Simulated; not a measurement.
# 1T-SbTeCl monolayer in a perpendicular field

Aim: how the 1T-SbTeCl monolayer screens a field along its normal, and what the field does to its bands. A positive field points along +c.

Main program and level: unnamed code; plane-wave DFT, PBE-D3(BJ), built-in PAW.

## 1. Set-up

The cell holds 3 atoms: 1 Cl, 1 Sb and 1 Te. Its edges and angles: a = 4.120 Å, b = 4.120 Å, c = 36.779 Å, α = 90.0°, β = 90.0°, γ = 120.0°. Vacuum lies along c.

## 2. Relaxing the slab

The starting cell is a guess, so the in-plane lattice and the atoms are relaxed first, with the slab cut off from its images along the normal.

The input, input.yaml:

```yaml
crystal:
  lattice:
    - [4.12, 0.0, 0.0]
    - [-2.06, 3.5680246636, 0.0]
    - [0.0, 0.0, 36.778935238]
  atoms:
    - { symbol: Cl, position: [0.6666666667, 0.3333333333, 0.4608616288] }
    - { symbol: Sb, position: [0.0, 0.0, 0.4931253146] }
    - { symbol: Te, position: [0.3333333333, 0.6666666667, 0.5391383712] }
  periodic: [true, true, false]
kpoints:
  mp_grid: { grid: [12, 12, 1] }
hamiltonian:
  xc: pbe
  dispersion: d3bj
scf:
  occupations: { method: fermi_dirac, width: 0.05 }
  convergence: { dr2_threshold: 1.0e-09 }
relax:
  f_tol: 0.004
  max_steps: 90
  cell: {}
output:
  write_potential: true
  write_density: true
  volumetric_format: npy
```

Run with:

```
$ dft run input.yaml --threads 2 --pin off --max-ram 3072MiB --backend cpu --events-out ev --progress --plain --runs-dir out
```

Numbers of over 12 decimals in the logs are rounded to 6 here.

The program printed:

```text
Warning: relax.cell: scf.convergence.dr2_threshold = 1e-9 eV is looser than the 1.80867833272e-10 eV advised for a relaxation that steers and ends on the stress (1e-10 eV for each atom of the cell: 3, times the square of relax.cell.stress_2d_tol = 0.05 N/m over 12.9 Å (the atoms' height at the walk's start and 5 Å past either face), 3.882e-2 GPa, over a crystal's default 0.05). What an SCF threshold leaves in a stress goes as its square root, and in the free energy as the threshold itself, and one threshold admits the most on a small cell: [figures from the program's tests cut] Set scf.convergence.dr2_threshold to 1.80867833272e-10 eV or tighter. [rest of the remark cut]
Engine: dft, x86_64-unknown-linux-gnu
Pseudopotentials: kind: paw
Pseudopotential: Cl, paw, valence charge 7, recommended cutoff 420 eV (normal), Cl.paw
Pseudopotential: Sb, paw, valence charge 15, recommended cutoff 420 eV (normal), Sb.paw
Pseudopotential: Te, paw, valence charge 16, recommended cutoff 420 eV (normal), Te.paw
Functional definition: PBE
  parameter kappa = 0.804
  parameter beta = 0.066725
  exchange = pbe_x(kappa = kappa, mu = beta*pi^2/3)
  correlation = pbe_c(beta = beta)
Crystal: 3 atoms, lattice volume = 540.660 Å³
Basis set: ecut = 420 eV, 10443 PW (Γ), exchange–correlation on 60×60×500 points (8 copies of the dense FFT grid, shifted against one another)
Bands: 23, of which v1, the nominal top of the filled ones, is band 19 counted from 1 (18 counted from 0)
Symmetry: 6 space group operations
Space group: P3m1 (ITA 156), of the structure as read, at distance tolerance 8.1e-5 Å
k-points: 19 of 144 (time reversal used)
Non-local potential: Cl, projectors of the file, l = 0: 2, l = 1: 2, l = 2: 2
Non-local potential: Sb, projectors of the file, l = 0: 2, l = 1: 2, l = 2: 2, l = 3: 2
Non-local potential: Te, projectors of the file, l = 0: 2, l = 1: 2, l = 2: 2, l = 3: 2
PAW form: soft (Blöchl's): semilocal exchange-correlation on the pseudo side does not see the compensation charge
PAW one-centre angular grid: Cl, 110 points (default); XC on 64 Gauss nodes
PAW one-centre angular grid: Sb, 590 points (default); XC on 64 Gauss nodes
PAW one-centre angular grid: Te, 590 points (default); XC on 64 Gauss nodes
Initial density: superposition of atomic densities (neutral atoms: chi_scale 0, normalization atom), corrected by the library's trained network
Initial wavefunctions: pseudopotential atomic-orbital guess
Functional: x = pbe(κ = 0.804, μ = 0.219515), c = pbe(β = 0.066725)
SCF iter   1: F=—  HF=-14545.638204 eV  |F-HF|=—  |Δ(HF+E_count)|=         —  Δρ=1.14e-3  dr2=9.09e-2  ethr=1.77e-3  ⟨swp⟩=17.1  Hψ=3637  notcnv=0
preconditioner: auto → Resta (q_TF=auto, 1.753 Å⁻¹)  ε∞=1.5  [insulator: Δε(μ)=1.522 eV  Ē_g=9.466 eV  σ=0.050 eV  W_gap=1.00  n_scr=20 (ndim 8)  ℏωp=6.8 eV  f_vac=0.814  D(μ)=0.00/eV (n_scr^D=0)  ε∞_Penn≈1.5  vacuum switching on, ρ_ref=6.5e-3 e/Å³]
SCF iter   2: F=—  HF=-14545.674509 eV  |F-HF|=—  |Δ(HF+E_count)|=   3.63e-2  Δρ=2.78e-3  dr2=5.00e-1  ethr=2.39e-4  ⟨swp⟩=5.7  Hψ=1335  notcnv=0  recentre
SCF iter   3: F=—  HF=-14545.629781 eV  |F-HF|=—  |Δ(HF+E_count)|=   4.47e-2  Δρ=6.35e-4  dr2=1.40e-2  ethr=2.39e-4  ⟨swp⟩=5.1  Hψ=1001  notcnv=0
SCF iter   4: F=—  HF=-14545.628628 eV  |F-HF|=—  |Δ(HF+E_count)|=   1.15e-3  Δρ=1.96e-4  dr2=3.70e-4  ethr=3.68e-5  ⟨swp⟩=3.3  Hψ=778  notcnv=0  defer=2
SCF iter   5: F=—  HF=-14545.628766 eV  |F-HF|=—  |Δ(HF+E_count)|=   1.38e-4  Δρ=9.26e-5  dr2=4.10e-5  ethr=9.73e-7  ⟨swp⟩=3.6  Hψ=892  notcnv=0  defer=1
SCF iter   6: F=—  HF=-14545.628848 eV  |F-HF|=—  |Δ(HF+E_count)|=   8.17e-5  Δρ=2.68e-5  dr2=6.00e-6  ethr=1.08e-7  ⟨swp⟩=3.1  Hψ=934  notcnv=0
SCF iter   7: F=—  HF=-14545.628847 eV  |F-HF|=—  |Δ(HF+E_count)|=   5.13e-7  Δρ=9.90e-6  dr2=6.09e-7  ethr=1.58e-8  ⟨swp⟩=3.3  Hψ=724  notcnv=0
SCF iter   8: F=—  HF=-14545.628838 eV  |F-HF|=—  |Δ(HF+E_count)|=   9.11e-6  Δρ=1.33e-6  dr2=9.24e-9  ethr=1.60e-9  ⟨swp⟩=3.6  Hψ=954  notcnv=0
SCF iter   9: F=-14545.628838 eV  HF=-14545.628838 eV  |F-HF|=2.88e-9  |Δ(HF+E_count)|=   1.62e-8  Δρ=2.64e-7  dr2=4.01e-10  ethr=2.63e-12  ⟨swp⟩=13.0  Hψ=3494  notcnv=0
SCF 1 converged in 9 iterations: F = -14545.628838 eV  dr2 = 4.01e-10
  greatest PAW one-centre occupation: 0.998 electrons in one spin orbital (limit 2), on the Te atom at site 2 (counted from 0), in its partial waves of l = 2
relax step   1: F+E_penalty+E_count = -14545.62883795 eV  Δ(F+E_penalty+E_count) = +0.000e0 eV  max|allowed force component| = 1.837e0 eV/Å  Δτ_max = 0.0000 Å  P = +4.203 N/m  Ω = 540.660 Å³  fix = [c, alpha, beta]  reactions: c +0.000 N/m  (9 SCF iters, accepted)
Crystal: 3 atoms, lattice volume = 547.101 Å³
Basis set: ecut = 420 eV, 10515 PW (Γ), exchange–correlation on 60×60×500 points (8 copies of the dense FFT grid, shifted against one another)
Initial density: handed on by an earlier stage of this run
Initial wavefunctions: those handed on with the density
iter 1 solved again at ethr=8.74e-4 eV; its pass at ethr=3.10e-3 eV (dr2=3.32e-1 eV) is discarded
SCF iter   1: F=—  HF=-14546.045457 eV  |F-HF|=—  |Δ(HF+E_count)|=         —  Δρ=2.69e-3  dr2=3.66e-1  ethr=8.74e-4  ⟨swp⟩=2.0  Hψ=3123  notcnv=0
eigensolver tolerance schedule calibrated: the retry pair's looser diagonalisation under-reported the residual by θ = 0.09 (0.17/decade); ethr = c·dr2/N_el runs at the constant in force after the calibration composes with the one it found (an armed cap, an earlier calibration), c = 3.5e-2
preconditioner: auto → Resta (q_TF=auto, 1.749 Å⁻¹)  ε∞=1.5  [insulator: Δε(μ)=1.672 eV  Ē_g=9.126 eV  σ=0.050 eV  W_gap=1.00  n_scr=20 (ndim 8)  ℏωp=6.7 eV  f_vac=0.809  D(μ)=0.00/eV (n_scr^D=0)  ε∞_Penn≈1.5  vacuum switching on, ρ_ref=6.0e-3 e/Å³]
SCF iter   2: F=—  HF=-14546.190702 eV  |F-HF|=—  |Δ(HF+E_count)|=   1.45e-1  Δρ=5.93e-3  dr2=2.14e0  ethr=3.34e-4  ⟨swp⟩=6.1  Hψ=1344  notcnv=0  recentre
SCF iter   3: F=—  HF=-14546.003466 eV  |F-HF|=—  |Δ(HF+E_count)|=   1.87e-1  Δρ=1.38e-3  dr2=4.70e-2  ethr=3.34e-4  ⟨swp⟩=5.9  Hψ=1302  notcnv=0
SCF iter   4: F=—  HF=-14545.997597 eV  |F-HF|=—  |Δ(HF+E_count)|=   5.87e-3  Δρ=5.43e-4  dr2=9.33e-4  ethr=4.29e-5  ⟨swp⟩=2.8  Hψ=687  notcnv=0
SCF iter   5: F=—  HF=-14545.997726 eV  |F-HF|=—  |Δ(HF+E_count)|=   1.29e-4  Δρ=1.31e-4  dr2=1.17e-4  ethr=8.51e-7  ⟨swp⟩=3.2  Hψ=954  notcnv=0
SCF iter   6: F=—  HF=-14545.997733 eV  |F-HF|=—  |Δ(HF+E_count)|=   6.68e-6  Δρ=5.78e-5  dr2=1.25e-5  ethr=1.06e-7  ⟨swp⟩=2.9  Hψ=884  notcnv=0
[...]
Crystal: 3 atoms, lattice volume = 543.371 Å³
iter 1 solved again at ethr=9.38e-5 eV; its pass at ethr=3.10e-3 eV (dr2=3.56e-2 eV) is discarded
SCF iter   1: F=—  HF=-14546.043235 eV  |F-HF|=—  |Δ(HF+E_count)|=         —  Δρ=1.29e-3  dr2=3.97e-2  ethr=9.38e-5  ⟨swp⟩=2.1  Hψ=2957  notcnv=0
preconditioner: auto → Resta (q_TF=auto, 1.751 Å⁻¹)  ε∞=1.6  [insulator: Δε(μ)=1.767 eV  Ē_g=8.828 eV  σ=0.050 eV  W_gap=1.00  n_scr=20 (ndim 8)  ℏωp=6.8 eV  f_vac=0.803  D(μ)=0.00/eV (n_scr^D=0)  ε∞_Penn≈1.6  vacuum switching on, ρ_ref=5.7e-3 e/Å³]
SCF iter   2: F=—  HF=-14546.053213 eV  |F-HF|=—  |Δ(HF+E_count)|=   9.98e-3  Δρ=1.84e-3  dr2=1.87e-1  ethr=9.38e-5  ⟨swp⟩=3.8  Hψ=741  notcnv=0  recentre
SCF iter   3: F=—  HF=-14546.039034 eV  |F-HF|=—  |Δ(HF+E_count)|=   1.42e-2  Δρ=8.05e-4  dr2=1.52e-2  ethr=9.38e-5  ⟨swp⟩=4.3  Hψ=860  notcnv=0
SCF iter   4: F=—  HF=-14546.037181 eV  |F-HF|=—  |Δ(HF+E_count)|=   1.85e-3  Δρ=3.43e-4  dr2=5.45e-4  ethr=3.99e-5  ⟨swp⟩=2.4  Hψ=648  notcnv=0
SCF iter   5: F=—  HF=-14546.037132 eV  |F-HF|=—  |Δ(HF+E_count)|=   4.95e-5  Δρ=1.25e-4  dr2=1.48e-4  ethr=1.43e-6  ⟨swp⟩=3.0  Hψ=731  notcnv=0
SCF iter   6: F=—  HF=-14546.037107 eV  |F-HF|=—  |Δ(HF+E_count)|=   2.43e-5  Δρ=4.56e-5  dr2=1.02e-5  ethr=3.91e-7  ⟨swp⟩=2.7  Hψ=614  notcnv=0
SCF iter   7: F=—  HF=-14546.037090 eV  |F-HF|=—  |Δ(HF+E_count)|=   1.68e-5  Δρ=8.61e-6  dr2=7.10e-7  ethr=2.69e-8  ⟨swp⟩=3.1  Hψ=739  notcnv=0
SCF iter   8: F=—  HF=-14546.037086 eV  |F-HF|=—  |Δ(HF+E_count)|=   4.89e-6  Δρ=1.88e-6  dr2=3.11e-8  ethr=1.87e-9  ⟨swp⟩=3.6  Hψ=1030  notcnv=0
SCF iter   9: F=—  HF=-14546.037086 eV  |F-HF|=—  |Δ(HF+E_count)|=   1.12e-8  Δρ=5.86e-7  dr2=1.72e-9  ethr=8.19e-11  ⟨swp⟩=3.1  Hψ=926  notcnv=0
SCF iter  10: F=-14546.037086 eV  HF=-14546.037086 eV  |F-HF|=3.64e-11  |Δ(HF+E_count)|=   2.87e-9  Δρ=1.50e-7  dr2=1.86e-10  ethr=2.63e-12  ⟨swp⟩=11.2  Hψ=3088  notcnv=0
SCF 3 converged in 10 iterations: F = -14546.037086 eV  dr2 = 1.86e-10
relax step   3: F+E_penalty+E_count = -14546.03708556 eV  Δ(F+E_penalty+E_count) = -3.934e-2 eV  max|allowed force component| = 1.592e-1 eV/Å  Δτ_max = 0.1023 Å  P = +0.020 N/m  Ω = 543.371 Å³  energy of the carried Pulay correction = -6.641e-5 eV  fix = [c, alpha, beta]  reactions: c +0.000 N/m  (10 SCF iters, accepted)
[...]
relax step   4: F+E_penalty+E_count = -14546.03825388 eV  Δ(F+E_penalty+E_count) = -1.168e-3 eV  max|allowed force component| = 1.324e-3 eV/Å  Δτ_max = 0.0092 Å  P = +0.006 N/m  Ω = 544.563 Å³  energy of the carried Pulay correction = -9.551e-5 eV  fix = [c, alpha, beta]  reactions: c +0.000 N/m  (8 SCF iters, accepted)
Initial wavefunctions: pseudopotential atomic-orbital guess (no wavefunctions were taken with the density)
iter 1 solved again at ethr=2.84e-6 eV; its pass at ethr=3.10e-3 eV (dr2=1.08e-3 eV) is discarded
SCF iter   1: F=—  HF=-14546.037328 eV  |F-HF|=—  |Δ(HF+E_count)|=         —  Δρ=2.99e-5  dr2=1.10e-7  ethr=2.84e-6  ⟨swp⟩=4.9  Hψ=4976  notcnv=0
eigensolver tolerance schedule: the retry pair's looser diagonalisation over-reported the residual by 9803.76 of it (diagonalisation noise at an unbounded share of the residual, at the tolerance the schedule requests for it); recorded, not acted on — ethr = c·dr2/N_el stays at c = 1.0e-1
preconditioner: auto → Resta (q_TF=auto, 1.751 Å⁻¹)  ε∞=1.6  [insulator: Δε(μ)=1.701 eV  Ē_g=8.773 eV  σ=0.050 eV  W_gap=1.00  n_scr=20 (ndim 8)  ℏωp=6.8 eV  f_vac=0.804  D(μ)=0.00/eV (n_scr^D=0)  ε∞_Penn≈1.6  vacuum switching on, ρ_ref=5.6e-3 e/Å³]
SCF iter   2: F=—  HF=-14546.037942 eV  |F-HF|=—  |Δ(HF+E_count)|=   6.14e-4  Δρ=1.49e-5  dr2=3.45e-8  ethr=2.89e-10  ⟨swp⟩=4.8  Hψ=1415  notcnv=0
SCF iter   3: F=—  HF=-14546.038297 eV  |F-HF|=—  |Δ(HF+E_count)|=   3.55e-4  Δρ=3.61e-6  dr2=2.71e-7  ethr=9.08e-11  ⟨swp⟩=4.1  Hψ=1022  notcnv=0  recentre
SCF iter   4: F=—  HF=-14546.038321 eV  |F-HF|=—  |Δ(HF+E_count)|=   2.42e-5  Δρ=1.80e-6  dr2=1.45e-8  ethr=9.08e-11  ⟨swp⟩=3.4  Hψ=860  notcnv=0
SCF iter   5: F=-14546.038342 eV  HF=-14546.038338 eV  |F-HF|=3.26e-6  |Δ(HF+E_count)|=   1.70e-5  Δρ=4.80e-7  dr2=3.50e-10  ethr=2.63e-12  ⟨swp⟩=15.8  Hψ=3815  notcnv=0
SCF 5 converged in 5 iterations: F = -14546.038342 eV  dr2 = 3.50e-10
relax step   5: F+E_penalty+E_count = -14546.03834150 eV  Δ(F+E_penalty+E_count) = -8.762e-5 eV  max|allowed force component| = 1.303e-3 eV/Å  Δτ_max = 0.0000 Å  P = +0.005 N/m  Ω = 544.563 Å³  fix = [c, alpha, beta]  reactions: c +0.000 N/m  stress off target by 4.78e-3 N/m on what of the cell is left free  SCF on the basis re-selected at this cell (its energy is not comparable with the rows above)  (5 SCF iters)
basis re-selected at this cell: Δ(F+E_penalty+E_count) = -8.762e-5 eV, ΔP = -0.002 N/m vs the last step (what re-selecting the basis moved, of the pressure what is left beyond the Pulay correction that the steps carried, after the strain that the cell walked since its last selection, with what the two solves' SCF thresholds leave and, on support functions, any second-order correction that the steps lacked; it is no m [...]
WARN: The output density's exchange-correlation potential varies sharply where the density is thin. Do not read a vacuum level from v_tot or v_xc, or from such a field of the output density. On a cell that repeats whose density bears no net charge and no dipole along the vacuum's axis use v_es (v_loc + v_h of the components); under efield.dipole_correction with no amplitude use v_es + v_field, which holds any externa [...]
SCF converged after 5 iterations
Free energy (F): -14546.038342 eV
Harris-Foulkes:  -14546.038338 eV  (|F-HF|=3.26e-6)
Internal energy: -14546.038341 eV  (E = F + TS)
E sigma→0 (E₀):  -14546.038342 eV
Fermi energy:    -5.166931 eV
--- Per-component energies (eV) ---
  E_band       = -967.484265
  E_kinetic    = 546.282987
  E_local      = -70624.234987  (includes V_loc(G=0)·N_el)
  E_nonlocal   = 78.938011
  E_hartree    = 35109.776336
  E_xc         = -369.106006
  E_vxc        = -321.142618  (∫ρ·V_xc dr)
  E_paw        = -9894.484485  (= ΣΔE_a)
  E_vpaw       = -866.883239  (= ΣTr[D̂ρ^β])
  E_aug_tail   = -0.000094  (compensation charges beyond the density's cutoff)
  E_ewald      = 30607.513582
  E_disp       = -0.723685  (pairwise vdW)
  E_smearing   = -0.000000  (= −TS)
  E_closure    = -0.000000  (closes the sum)
  Σ components = -14546.038342   (vs F -14546.038342, Δ=0.00e0)
--- Forces (eV/Å), atoms counted from 1 ---
  atom   1  Cl     0.00000000     0.00000000    -0.00032840
  atom   2  Sb     0.00000000    -0.00000000    -0.00097416
  atom   3  Te     0.00000000    -0.00000000     0.00130278
  max |Σ_I F_I| component: 2.25e-7 eV/Å
--- 2D stress c σ (N/m, compression-positive) ---
        0.004778      -0.000000      -0.000000
       -0.000000       0.004778      -0.000000
       -0.000000      -0.000000       0.000000
  P = ½ c Tr σ = 0.0048 N/m
--- Band table (eV; the first three rows and the last of 19) ---
  k-point 0: bands = [... 15 lower, -8.0951, -6.5104, -6.4095, -6.4095, -4.3966, -3.5459, -3.5459, -1.0854]
  k-point 1: bands = [... 15 lower, -8.0959, -6.9761, -6.4847, -6.2488, -4.0256, -3.5466, -3.4275, -0.9978]
  k-point 2: bands = [... 15 lower, -8.2584, -7.5074, -6.6594, -6.1185, -3.9946, -3.1564, -2.9455, -0.7728]
  k-point 18: bands = [... 15 lower, -9.5890, -7.8440, -7.3651, -6.4173, -3.2846, -2.2205, -2.1999, 1.2324]
  the weakly bound empty levels are not read free of the cell's end (no_gap_told)
--- Relaxed structure (4 steps of the walk, 4 accepted, 1 SCFs on fresh bases) ---
  F+E_penalty+E_count = -14546.03834150 eV   max|allowed force component| = 1.303e-3 eV/Å   (the final SCF, on the basis selected at the relaxed cell)
  cell:  # Å, volume = 544.5629 Å³
    - [4.134844, 5.493402539096093e-19, 0]
    - [-2.067422, 3.580880, 0]
    - [0, 0, 36.778935238]
  atoms:
    - { symbol: Cl, position: [0.666667, 0.333333, 0.452734] }
    - { symbol: Sb, position: [3.1583466086995697e-18, 0, 0.496312] }
    - { symbol: Te, position: [0.333333, 0.666667, 0.544079] }
```

Elapsed: 2.6 min, on 2 threads of Intel Xeon at 2.50GHz (Skylake/Cascade Lake), shared host; peak memory 0.79 GiB.

Relaxation path:

```csv
step,energy less that of the first step (eV),largest force component (eV/Å),volume (Å³)
1,0.0000,1.8365,540.66
2,-0.3689,0.5240,547.10
3,-0.4082,0.1592,543.37
4,-0.4094,0.0013,544.56
5*,-0.4095,0.0013,544.56
```

Relaxation steps marked * repeat the geometry before them on a plane-wave basis chosen anew for their cell, so energy and pressure can jump there.

The run keeps the 6 symmetry operations that it works with, so distortions that break them were not tested.

```csv
cell as run,before,after,change
a (Å),4.120,4.135,+0.4 %
b (Å),4.120,4.135,+0.4 %
```

The atoms that moved most (Å, along periodic axes as changes of fractional coordinates times the final cell, across vacuum about the mean position):

```csv
atom,dx,dy,dz,length
Cl1,0.000,0.000,-0.299,0.299
Te3,0.000,0.000,0.182,0.182
Sb2,0.000,0.000,0.117,0.117
```

Final coordinates:

```xyz
3
Lattice="4.1348 0.0000 0.0000 -2.0674 3.5809 0.0000 0.0000 0.0000 36.7789" Properties=species:S:1:pos:R:3
Cl    2.0674    1.1936   16.6511
Sb    0.0000    0.0000   18.2538
Te    0.0000    2.3873   20.0107
```

The lattice constant a goes from 4.120 to 4.135 Å.

(Continued in part 2 of 2.)

[Logs are printed without paths, hosts, clocks, repeated set-up lines and the standing remarks that a program may print on its own settings, such as how far it seeks lower states.]

[Hosts, paths, dates, database ids (printed as entryN), source tags and the programs' standing remarks are cut or masked in the printed files.]

[Maps of the electrostatic potential energy from the program leave out the sawtooth potential of an applied field or a dipole correction, so their vacuum need not be flat; planar profiles and work functions include it.]
